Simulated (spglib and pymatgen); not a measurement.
Space group P2₁2₁2₁ (No. 19); a = 5.0780 Å, b = 5.1357 Å, c = 7.2505 Å, α = 90.00°, β = 90.00°, γ = 90.00°

| atom | site | symmetry | x | y | z |
|---|---|---|---|---|---|
| Al | 4a | 1 | 0.2478 | 0.0000 | 0.4997 |
| H | 4a | 1 | 0.0296 | 0.2049 | 0.7530 |
| H | 4a | 1 | 0.0819 | 0.3328 | 0.2951 |
| H | 4a | 1 | 0.2161 | 0.4610 | 0.0207 |
| O | 4a | 1 | 0.0739 | 0.3200 | 0.4330 |
| O | 4a | 1 | 0.0876 | 0.3237 | 0.0604 |
| O | 4a | 1 | 0.1293 | 0.0380 | 0.7501 |

Primitive lattice vectors (Å):
```
5.0780  0.0000  0.0000
0.0000  5.1357  0.0000
0.0000  0.0000  7.2505
```

Task: Give the reciprocal lattice vectors (with 2π) and the volume of the Brillouin zone.

Result: rows in 1/Å:
```
1.2373  0.0000  0.0000
0.0000  1.2234  0.0000
0.0000  0.0000  0.8666
```

Zone volume 1.312 Å⁻³.

Task: Reduce the Γ-centred 7×7×5 Monkhorst–Pack mesh by symmetry and time reversal: how many points are left?

Result: 48 of 245.

Structure: Materials Project mp-985293, relaxed with DFT. (spglib and pymatgen; tolerance 0.01 Å.)
